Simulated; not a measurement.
# Amorphous SiCO: valence band and core levels, part 5 of 8

Aim: make a small model of amorphous SiCO and see how disorder spreads its core levels and valence spectrum.

DFT, PBEsol, plane-wave PAW, default files, scalar-relativistic.

So far. Step 5 (Dynamics at 300 K): Beyond half the shortest lattice vector, 3.8 Å, g(r) counts periodic images.

### 6. Relaxing the atoms

The quenched cell is relaxed to a local minimum.

Contents of input.yaml:

```yaml
crystal:
  lattice:
    - [7.5090830355, 0.0, 0.0]
    - [0.0, 7.5090830355, 0.0]
    - [0.0, 0.0, 7.5090830355]
  atoms:
    - { symbol: Si, position: [1.0839723315, 0.8060843977, 1.0351400452] }
    - { symbol: Si, position: [0.274130402, 0.5826020609, 0.2980152527] }
    - { symbol: Si, position: [1.0269032271, 0.2660738257, 0.7894541378] }
    - { symbol: Si, position: [0.5384674118, 1.0857591794, 0.250752964] }
    - { symbol: Si, position: [0.318053445, 1.0007220036, 0.7261242883] }
    - { symbol: Si, position: [0.4831021626, 0.7432503574, 0.4523199448] }
    - { symbol: Si, position: [0.6830026327, 0.4208459726, 0.3351054301] }
    - { symbol: Si, position: [0.2998526054, 0.3830023894, 0.9240324186] }
    - { symbol: Si, position: [0.0837726356, 1.0971073335, 0.5291163758] }
    - { symbol: Si, position: [0.8968474878, 0.1487020145, 0.1213777032] }
    - { symbol: O, position: [0.4391878644, 0.8877886352, 0.2737271905] }
    - { symbol: O, position: [0.4341879469, 0.4826177057, 0.7578732172] }
    - { symbol: O, position: [0.1199792345, 0.4774444056, 0.8411136888] }
    - { symbol: O, position: [0.8482845103, 0.2435193835, -0.0826042593] }
    - { symbol: O, position: [1.1077151362, 0.720545245, 0.2458166876] }
    - { symbol: O, position: [0.5144715026, 0.1567825558, 0.4635593704] }
    - { symbol: O, position: [0.6629370688, 0.6196328876, 0.4441186083] }
    - { symbol: O, position: [0.7156900193, 0.0193371093, 0.1363658243] }
    - { symbol: O, position: [0.1681904904, 0.4333033311, 0.4375005211] }
    - { symbol: O, position: [0.3616531523, 0.7768781893, 0.8189971852] }
    - { symbol: C, position: [0.9052202846, 0.3229155453, 0.2890600838] }
    - { symbol: C, position: [0.3835380447, 0.4308602023, 0.1313191004] }
    - { symbol: C, position: [0.4178487546, 0.645553914, 0.7079632669] }
    - { symbol: C, position: [0.198429738, 1.1389282814, 0.9074614641] }
    - { symbol: C, position: [0.1117050286, 1.0500842031, 0.0685656288] }
    - { symbol: C, position: [1.085070629, 0.2995398576, 0.3694694038] }
    - { symbol: C, position: [0.8723914179, 0.9896723573, 0.5580404872] }
    - { symbol: C, position: [0.5253737663, 0.9980341396, 0.5827813635] }
    - { symbol: C, position: [0.7113102173, 0.9912724634, 0.6077683714] }
    - { symbol: C, position: [0.5182184681, 0.3231961882, 0.183911845] }
kpoints:
  mp_grid: { grid: [2, 2, 2] }
scf:
  occupations: { method: fermi_dirac, width: 0.03 }
  n_extra_bands: 23
hamiltonian:
  xc: pbesol
  pseudopotentials: { kind: paw }
output:
  forces: true
relax:
  f_tol: 0.05
  max_steps: 60
```

On the command line:

```console
dft run input.yaml --threads 3 --pin off --max-ram 8192MiB --backend cpu --events-out ev --progress --plain --runs-dir out
```

Numbers of over 12 decimals in the logs are rounded to 6 here.

The program printed:

```text
[...]
Crystal: 30 atoms, lattice volume = 423.410 Å³
Basis set: ecut = 420 eV, 8289 PW (Γ), exchange–correlation on 108×108×108 points (8 copies of the dense FFT grid, shifted against one another)
Bands: 93, of which v1, the nominal top of the filled ones, is band 70 counted from 1 (69 counted from 0)
Symmetry: 1 space group operations
[...]
k-points: 8
[...]
SCF iter   1: F=—  HF=-14279.371474 eV  |F-HF|=—  |Δ(HF+E_count)|=         —  Δρ=1.37e-2  dr2=1.14e0  ethr=1.77e-3  ⟨swp⟩=7.9  Hψ=3750  notcnv=0  defer=70
[...]
SCF iter   8: F=-14279.145513 eV  HF=-14279.145518 eV  |F-HF|=5.09e-6  |Δ(HF+E_count)|=   2.72e-6  Δρ=4.07e-5  dr2=8.61e-6  ethr=3.71e-8  ⟨swp⟩=4.0  Hψ=2341  notcnv=0
SCF 1 converged in 8 iterations: F = -14279.145513 eV  dr2 = 8.61e-6
[...]
relax step   1: F+E_penalty+E_count = -14279.14551281 eV  Δ(F+E_penalty+E_count) = +0.000e0 eV  max|allowed force component| = 3.949e0 eV/Å  Δτ_max = 0.0000 Å  (8 SCF iters, dr2 threshold 6.25e-5 eV, accepted)
[...]
SCF iter   8: F=-14280.679350 eV  HF=-14280.679353 eV  |F-HF|=2.27e-6  |Δ(HF+E_count)|=   2.53e-6  Δρ=3.69e-5  dr2=4.98e-6  ethr=3.82e-8  ⟨swp⟩=4.0  Hψ=2215  notcnv=0
SCF 2 converged in 8 iterations: F = -14280.679350 eV  dr2 = 4.98e-6
[...]
relax step   2: F+E_penalty+E_count = -14280.67935024 eV  Δ(F+E_penalty+E_count) = -1.534e0 eV  max|allowed force component| = 1.870e0 eV/Å  Δτ_max = 0.1706 Å  (8 SCF iters, dr2 threshold 1.00e-4 eV, accepted)
[...]
SCF iter   7: F=-14281.263732 eV  HF=-14281.263735 eV  |F-HF|=2.26e-6  |Δ(HF+E_count)|=   2.08e-6  Δρ=6.21e-5  dr2=1.46e-5  ethr=7.14e-8  ⟨swp⟩=3.0  Hψ=2632  notcnv=0
SCF 3 converged in 7 iterations: F = -14281.263732 eV  dr2 = 1.46e-5
relax step   3: F+E_penalty+E_count = -14281.26373245 eV  Δ(F+E_penalty+E_count) = -5.844e-1 eV  max|allowed force component| = 1.174e0 eV/Å  Δτ_max = 0.1557 Å  (7 SCF iters, dr2 threshold 1.00e-4 eV, accepted)
[... from here on, the SCF cycles and remarks between the steps are left out ...]
relax step   4: F+E_penalty+E_count = -14281.23409127 eV  Δ(F+E_penalty+E_count) = +2.964e-2 eV  max|allowed force component| = 1.730e0 eV/Å  Δτ_max = 0.2000 Å  (8 SCF iters, dr2 threshold 1.00e-4 eV, rejected (line search))
relax step   5: F+E_penalty+E_count = -14281.47581461 eV  Δ(F+E_penalty+E_count) = -2.121e-1 eV  max|allowed force component| = 2.804e-1 eV/Å  Δτ_max = 0.0974 Å  (10 SCF iters, accepted)
relax step   6: F+E_penalty+E_count = -14281.49432886 eV  Δ(F+E_penalty+E_count) = -1.851e-2 eV  max|allowed force component| = 1.200e-1 eV/Å  Δτ_max = 0.0364 Å  (7 SCF iters, dr2 threshold 4.91e-6 eV, accepted)
relax step   7: F+E_penalty+E_count = -14281.50857657 eV  Δ(F+E_penalty+E_count) = -1.425e-2 eV  max|allowed force component| = 1.323e-1 eV/Å  Δτ_max = 0.0709 Å  (9 SCF iters, accepted)
relax step   8: F+E_penalty+E_count = -14281.51338958 eV  Δ(F+E_penalty+E_count) = -4.813e-3 eV  max|allowed force component| = 9.462e-2 eV/Å  Δτ_max = 0.0456 Å  (7 SCF iters, dr2 threshold 3.21e-6 eV, accepted)
relax step   9: F+E_penalty+E_count = -14281.51588127 eV  Δ(F+E_penalty+E_count) = -2.492e-3 eV  max|allowed force component| = 7.224e-2 eV/Å  Δτ_max = 0.0341 Å  (7 SCF iters, dr2 threshold 4.58e-6 eV, accepted)
relax step  10: F+E_penalty+E_count = -14281.51783193 eV  Δ(F+E_penalty+E_count) = -1.951e-3 eV  max|allowed force component| = 5.859e-2 eV/Å  Δτ_max = 0.0115 Å  (6 SCF iters, dr2 threshold 2.67e-6 eV, accepted)
relax step  11: F+E_penalty+E_count = -14281.51929072 eV  Δ(F+E_penalty+E_count) = -1.459e-3 eV  max|allowed force component| = 6.485e-2 eV/Å  Δτ_max = 0.0184 Å  (9 SCF iters, accepted)
relax step  12: F+E_penalty+E_count = -14281.52038687 eV  Δ(F+E_penalty+E_count) = -1.096e-3 eV  max|allowed force component| = 6.569e-2 eV/Å  Δτ_max = 0.0184 Å  (6 SCF iters, dr2 threshold 2.77e-6 eV, accepted)
relax step  13: F+E_penalty+E_count = -14281.52314366 eV  Δ(F+E_penalty+E_count) = -2.757e-3 eV  max|allowed force component| = 7.161e-2 eV/Å  Δτ_max = 0.0535 Å  (7 SCF iters, dr2 threshold 4.31e-6 eV, accepted)
relax step  14: F+E_penalty+E_count = -14281.52757005 eV  Δ(F+E_penalty+E_count) = -4.426e-3 eV  max|allowed force component| = 3.404e-1 eV/Å  Δτ_max = 0.1614 Å  (8 SCF iters, dr2 threshold 5.13e-6 eV, accepted)
relax step  15: F+E_penalty+E_count = -14281.54779278 eV  Δ(F+E_penalty+E_count) = -2.022e-2 eV  max|allowed force component| = 2.996e-1 eV/Å  Δτ_max = 0.0504 Å  (5 SCF iters, dr2 threshold 1.00e-4 eV, accepted)
relax step  16: F+E_penalty+E_count = -14281.58784328 eV  Δ(F+E_penalty+E_count) = -4.005e-2 eV  max|allowed force component| = 3.868e-1 eV/Å  Δτ_max = 0.1943 Å  (7 SCF iters, dr2 threshold 6.96e-5 eV, accepted)
relax step  17: F+E_penalty+E_count = -14281.61780740 eV  Δ(F+E_penalty+E_count) = -2.996e-2 eV  max|allowed force component| = 1.962e-1 eV/Å  Δτ_max = 0.0955 Å  (6 SCF iters, dr2 threshold 1.00e-4 eV, accepted)
relax step  18: F+E_penalty+E_count = -14281.65006621 eV  Δ(F+E_penalty+E_count) = -3.226e-2 eV  max|allowed force component| = 3.425e-1 eV/Å  Δτ_max = 0.1474 Å  (7 SCF iters, dr2 threshold 9.91e-6 eV, accepted)
relax step  19: F+E_penalty+E_count = -14281.71125017 eV  Δ(F+E_penalty+E_count) = -6.118e-2 eV  max|allowed force component| = 4.406e-1 eV/Å  Δτ_max = 0.1948 Å  (7 SCF iters, dr2 threshold 3.02e-5 eV, accepted)
relax step  20: F+E_penalty+E_count = -14281.83227494 eV  Δ(F+E_penalty+E_count) = -1.210e-1 eV  max|allowed force component| = 9.362e-1 eV/Å  Δτ_max = 0.1940 Å  (7 SCF iters, dr2 threshold 1.00e-4 eV, accepted)
relax step  21: F+E_penalty+E_count = -14282.12228175 eV  Δ(F+E_penalty+E_count) = -2.900e-1 eV  max|allowed force component| = 1.462e0 eV/Å  Δτ_max = 0.1999 Å  (9 SCF iters, dr2 threshold 1.00e-4 eV, accepted)
relax step  22: F+E_penalty+E_count = -14282.19333108 eV  Δ(F+E_penalty+E_count) = -7.105e-2 eV  max|allowed force component| = 4.759e0 eV/Å  Δτ_max = 0.1939 Å  (8 SCF iters, dr2 threshold 1.00e-4 eV, accepted)
relax step  23: F+E_penalty+E_count = -14282.79600634 eV  Δ(F+E_penalty+E_count) = -6.027e-1 eV  max|allowed force component| = 2.622e0 eV/Å  Δτ_max = 0.2000 Å  (8 SCF iters, dr2 threshold 1.00e-4 eV, accepted)
relax step  24: F+E_penalty+E_count = -14283.14329037 eV  Δ(F+E_penalty+E_count) = -3.473e-1 eV  max|allowed force component| = 7.489e-1 eV/Å  Δτ_max = 0.1950 Å  (7 SCF iters, dr2 threshold 1.00e-4 eV, accepted)
relax step  25: F+E_penalty+E_count = -14283.30315741 eV  Δ(F+E_penalty+E_count) = -1.599e-1 eV  max|allowed force component| = 4.612e-1 eV/Å  Δτ_max = 0.2000 Å  (7 SCF iters, dr2 threshold 4.58e-5 eV, accepted)
relax step  26: F+E_penalty+E_count = -14283.35137199 eV  Δ(F+E_penalty+E_count) = -4.821e-2 eV  max|allowed force component| = 4.416e-1 eV/Å  Δτ_max = 0.1050 Å  (7 SCF iters, dr2 threshold 1.74e-5 eV, accepted)
relax step  27: F+E_penalty+E_count = -14283.40434173 eV  Δ(F+E_penalty+E_count) = -5.297e-2 eV  max|allowed force component| = 4.504e-1 eV/Å  Δτ_max = 0.2000 Å  (6 SCF iters, dr2 threshold 7.40e-5 eV, accepted)
relax step  28: F+E_penalty+E_count = -14283.42944502 eV  Δ(F+E_penalty+E_count) = -2.510e-2 eV  max|allowed force component| = 6.653e-1 eV/Å  Δτ_max = 0.1986 Å  (6 SCF iters, dr2 threshold 1.00e-4 eV, accepted)
relax step  29: F+E_penalty+E_count = -14283.44811821 eV  Δ(F+E_penalty+E_count) = -1.867e-2 eV  max|allowed force component| = 5.950e-1 eV/Å  Δτ_max = 0.2000 Å  (7 SCF iters, dr2 threshold 1.00e-4 eV, accepted)
relax step  30: F+E_penalty+E_count = -14283.45966526 eV  Δ(F+E_penalty+E_count) = -1.155e-2 eV  max|allowed force component| = 1.847e-1 eV/Å  Δτ_max = 0.0701 Å  (6 SCF iters, dr2 threshold 1.00e-4 eV, accepted)
relax step  31: F+E_penalty+E_count = -14283.46238460 eV  Δ(F+E_penalty+E_count) = -2.719e-3 eV  max|allowed force component| = 7.692e-2 eV/Å  Δτ_max = 0.0136 Å  (8 SCF iters, dr2 threshold 3.29e-6 eV, accepted)
relax step  32: F+E_penalty+E_count = -14283.46058134 eV  Δ(F+E_penalty+E_count) = +1.803e-3 eV  max|allowed force component| = 9.883e-2 eV/Å  Δτ_max = 0.0585 Å  (12 SCF iters, rejected (line search))
SCF iter   1: F=—  HF=-14283.465796 eV  |F-HF|=—  |Δ(HF+E_count)|=         —  Δρ=2.37e-3  dr2=9.91e-3  ethr=8.94e-5  ⟨swp⟩=3.0  Hψ=1590  notcnv=0  defer=126
[...]
SCF iter  10: F=-14283.463920 eV  HF=-14283.463920 eV  |F-HF|=6.07e-8  |Δ(HF+E_count)|=   4.29e-8  Δρ=3.79e-6  dr2=8.46e-8  ethr=7.14e-11  ⟨swp⟩=3.2  Hψ=2911  notcnv=0
SCF 33 converged in 10 iterations: F = -14283.463920 eV  dr2 = 8.46e-8
relax step  33: F+E_penalty+E_count = -14283.46391957 eV  Δ(F+E_penalty+E_count) = -1.535e-3 eV  max|allowed force component| = 3.285e-2 eV/Å  Δτ_max = 0.0269 Å  (10 SCF iters, accepted)
SCF converged after 10 iterations
Free energy (F): -14283.463920 eV
[...]
Internal energy: -14283.442463 eV  (E = F + TS)
E sigma→0 (E₀):  -14283.453191 eV
Entropy (-TS):   -0.021457 eV (-0.715 meV/atom)
Fermi energy:    5.059058 eV
[...]
--- Forces (eV/Å), atoms counted from 1 ---
  atom   1  Si     0.00904807    -0.00797986     0.01017776
  atom   2  Si    -0.01674373    -0.00681628    -0.00399998
  atom   3  Si     0.00126411     0.00328066     0.00039629
  atom   4  Si     0.00113375    -0.01393579    -0.00702600
  atom   5  Si     0.00658076    -0.00097014     0.01159376
  atom   6  Si     0.00029568    -0.00126645    -0.00401589
  atom   7  Si    -0.00706424     0.00424611    -0.00049661
  atom   8  Si     0.01264516     0.00892835     0.00665440
  atom   9  Si    -0.00592659    -0.00278331    -0.00441993
  atom  10  Si     0.00300093    -0.02015198     0.00263358
  atom  11  O      0.00067493     0.00019003    -0.01244113
  atom  12  O     -0.00741575    -0.00519512    -0.01552082
  atom  13  O     -0.00865934    -0.00202891    -0.00150676
  atom  14  O     -0.00104399     0.00908853    -0.00318344
  atom  15  O      0.00048945     0.00474873    -0.00494003
  atom  16  O     -0.00786421    -0.00003496     0.01032963
  atom  17  O      0.00940377    -0.00758564    -0.01226655
  atom  18  O      0.00585801     0.01575361     0.00117810
  atom  19  O      0.01051523     0.00078029     0.02192708
  atom  20  O      0.02343517     0.01135970     0.00752652
  atom  21  C      0.01623812     0.00629772     0.01655163
  atom  22  C     -0.02821488     0.02129632    -0.01319096
  atom  23  C     -0.02862897    -0.00083149     0.00791026
  atom  24  C     -0.00613222    -0.00624326     0.01110797
  atom  25  C     -0.00254350     0.00783997    -0.01782077
  atom  26  C     -0.01913939     0.00003231    -0.02849030
  atom  27  C     -0.02950536    -0.00761781     0.00853016
  atom  28  C      0.00302287    -0.00404183    -0.00275439
  atom  29  C      0.03285190     0.00727228     0.00340078
  atom  30  C      0.03241806    -0.01374379     0.01223511
  max |Σ_I F_I| component: 1.12e-4 eV/Å
--- Relaxed structure (33 steps of the walk, 31 accepted, 0 SCFs on fresh bases) ---
  F+E_penalty+E_count = -14283.46391957 eV   max|allowed force component| = 3.285e-2 eV/Å
  atoms:
    - { symbol: Si, position: [1.217355, 0.874361, 1.045823] }
    - { symbol: Si, position: [0.268906, 0.590709, 0.306026] }
    - { symbol: Si, position: [0.999673, 0.305805, 0.810641] }
    - { symbol: Si, position: [0.525430, 1.074152, 0.215493] }
    - { symbol: Si, position: [0.267996, 0.981305, 0.741819] }
    - { symbol: Si, position: [0.478534, 0.701349, 0.511698] }
    - { symbol: Si, position: [0.693960, 0.447243, 0.307827] }
    - { symbol: Si, position: [0.287978, 0.396118, 0.929023] }
    - { symbol: Si, position: [0.039249, 1.120009, 0.562562] }
    - { symbol: Si, position: [0.881799, 0.161315, 0.122964] }
    - { symbol: O, position: [0.426647, 0.917039, 0.100841] }
    - { symbol: O, position: [0.434782, 0.430886, 0.764974] }
    - { symbol: O, position: [0.101181, 0.498399, 0.858197] }
    - { symbol: O, position: [0.824370, 0.270663, -0.064570] }
    - { symbol: O, position: [1.142009, 0.724518, 0.188769] }
    - { symbol: O, position: [0.430979, 0.057893, 0.416503] }
    - { symbol: O, position: [0.662879, 0.641655, 0.398857] }
    - { symbol: O, position: [0.732548, 0.014066, 0.181372] }
    - { symbol: O, position: [0.156003, 0.449907, 0.443109] }
    - { symbol: O, position: [0.611609, 0.658921, 0.849889] }
    - { symbol: C, position: [0.895582, 0.334837, 0.297114] }
    - { symbol: C, position: [0.377584, 0.442709, 0.147848] }
    - { symbol: C, position: [0.517068, 0.589966, 0.739412] }
    - { symbol: C, position: [0.197895, 1.169091, 0.911792] }
    - { symbol: C, position: [0.100290, 1.080200, 0.058651] }
    - { symbol: C, position: [1.045840, 0.317543, 0.402563] }
    - { symbol: C, position: [0.818996, 1.023675, 0.577578] }
    - { symbol: C, position: [0.476998, 0.952703, 0.569311] }
    - { symbol: C, position: [0.661433, 0.988661, 0.606346] }
    - { symbol: C, position: [0.513934, 0.326358, 0.201815] }
```

Wall time 2.7 min (3 threads of Intel Xeon at 2.80GHz (Skylake/Cascade Lake), shared host); peak memory 1.1 GiB; 7.5 min of CPU time.

Relaxation path (22 of 33):

```
step  energy less that of the first step (eV)  largest force component (eV/Å)
   1                                   0.0000                          3.9487
   3                                  -2.1182                          1.1735
   4                                  -2.0886                          1.7297
   6                                  -2.3488                          0.1200
   7                                  -2.3631                          0.1323
   9                                  -2.3704                          0.0722
  10                                  -2.3723                          0.0586
  12                                  -2.3749                          0.0657
  13                                  -2.3776                          0.0716
  15                                  -2.4023                          0.2996
  16                                  -2.4423                          0.3868
  18                                  -2.5046                          0.3425
  19                                  -2.5657                          0.4406
  21                                  -2.9768                          1.4624
  22                                  -3.0478                          4.7591
  24                                  -3.9978                          0.7489
  25                                  -4.1576                          0.4612
  27                                  -4.2588                          0.4504
  28                                  -4.2839                          0.6653
  30                                  -4.3142                          0.1847
  31                                  -4.3169                          0.0769
  33                                  -4.3184                          0.0329
```

Relaxation steps 4, 32 were tried and not accepted.

The atoms that moved most (Å):

```
atom      dx      dy      dz  length
 O20   1.877  -0.886   0.232   2.088
 O11  -0.094   0.220  -1.298   1.320
 Si1   1.002   0.513   0.080   1.128
 O16  -0.627  -0.743  -0.353   1.034
 C23   0.745  -0.417   0.236   0.886
 Si6  -0.034  -0.315   0.446   0.547
 C28  -0.363  -0.340  -0.101   0.508
 O15   0.258   0.030  -0.428   0.501
```

Numbers from this step:

```yaml
free_energy: -14283.4639 eV
energy_at_zero_smearing: -14283.4532 eV
smearing_term_ts: 0.02146 eV
fermi_energy: 5.059 eV
```

The relaxation ends 144 meV an atom lower, with a largest force component of 0.033 eV/Å.

(Continued in part 6 of 8.)

[Logs are printed without paths, hosts, clocks, repeated set-up lines and the standing remarks that a program may print on its own settings, such as how far it seeks lower states.]

[Hosts, paths, dates, database ids (printed as entryN), source tags and the programs' standing remarks are cut or masked in the printed files.]

[Maps of the electrostatic potential energy from the program leave out the sawtooth potential of an applied field or a dipole correction, so their vacuum need not be flat; work functions include it.]
